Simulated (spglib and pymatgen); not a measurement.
Simulated powder pattern, Cu Kα1, λ = 1.54056 Å (kinematic, ideal powder, no thermal factors, no anomalous dispersion; the 14 strongest lines at most, above 1 %, up to 2θ = 90°):

| 2θ (°) | I/Imax (%) |
|---|---|
| 28.97 | 25 |
| 29.71 | 100 |
| 29.90 | 55 |
| 32.35 | 36 |
| 32.62 | 91 |
| 41.84 | 17 |
| 41.90 | 38 |
| 47.02 | 26 |
| 47.37 | 38 |
| 47.91 | 41 |
| 53.26 | 18 |
| 62.18 | 24 |
| 73.81 | 17 |
| 77.84 | 20 |

Task: Pick the candidate that matches the pattern.
A. InSb, F-43m (No. 216), a = b = c = 6.6332 Å, α = β = γ = 90.00°
B. CrSb, P6₃/mmc (No. 194), a = b = 4.0176 Å, c = 5.8902 Å, α = β = 90.00°, γ = 120.00°
C. CrSb2, Pnnm (No. 58), a = 6.0313 Å, b = 6.9306 Å, c = 3.4371 Å, α = β = γ = 90.00°
D. Li3Sb, Fm-3m (No. 225), a = b = c = 6.5449 Å, α = β = γ = 90.00°

Result: C, CrSb2, Pnnm (No. 58), a = 6.0313 Å, b = 6.9306 Å, c = 3.4371 Å, α = β = γ = 90.00°

Other candidates: Li3Sb, DFT-relaxed, Materials Project mp-2074; InSb, DFT-relaxed, Materials Project mp-20012; CrSb, DFT-relaxed, Materials Project mp-1641.

The structure is the DFT-relaxed one (GGA, GGA+U or r2SCAN) of Materials Project entry mp-22498. Worked out with spglib and pymatgen to 0.01 Å.
